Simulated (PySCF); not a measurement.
Gas-phase reaction: SnH₂ + SnF₂ + 2 H₂ → 2 SnH₃F

Energies from PySCF, thermal terms from the rigid-rotor harmonic-oscillator model, ideal gas at 1 bar. † marks an energy on the PBE0/def2-TZVP geometry and frequencies; other levels use their own. CCSD(T) freezes the core. All species are closed-shell singlets. Sn: scalar-relativistic def2 core potential, no spin-orbit coupling. SnH₂, SnH₃F: computed as isolated molecules; such fragments, hydroxides, amides, oligomers or adducts are transient or little studied in the gas. CCSD(T) isn't extrapolated to the basis-set limit.

```tsv
level	ΔH°(298 K), kJ
CCSD(T)/def2-SVP†	___
CCSD(T)/def2-TZVPP†	___
M06-2X/def2-TZVP†	___
PBE/def2-TZVP†	-8
PBE0/def2-TZVP	-44
LDA/def2-TZVP†	-81
```

Task: Some entries are withheld; supply them.

Result: 
- CCSD(T)/def2-SVP†, ΔH°(298 K), kJ: -54
- CCSD(T)/def2-TZVPP†, ΔH°(298 K), kJ: -49
- M06-2X/def2-TZVP†, ΔH°(298 K), kJ: -36
